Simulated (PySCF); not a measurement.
These are TPSSh-D3(BJ)/def2-TZVP // TPSS-D3(BJ)/def2-SVP in PySCF values and carry that method's errors. All species are isolated molecules in the gas phase. One relaxed conformer stands for a flexible species; it need not be the lowest. 

Reference species: [Zn(NH2)(F)] (neutral, multiplicity 1).

```yaml
mean_distance_from_the_central_atom_to_its_bonded_neighbours: 1.785 Å
charge on the central atom (Mulliken): 0.64 e
```

Changed species: [Zn(NH2)(Cl)] (Y = Cl; the reference has Y = F).

Give the shifts of the mean distance from the central atom to its bonded neighbours and charge on the central atom (Mulliken).

the mean distance from the central atom to its bonded neighbours rises by 0.186 Å, to 1.971 Å; the charge on the central atom (Mulliken) decreases by 0.13 e, to 0.51 e.
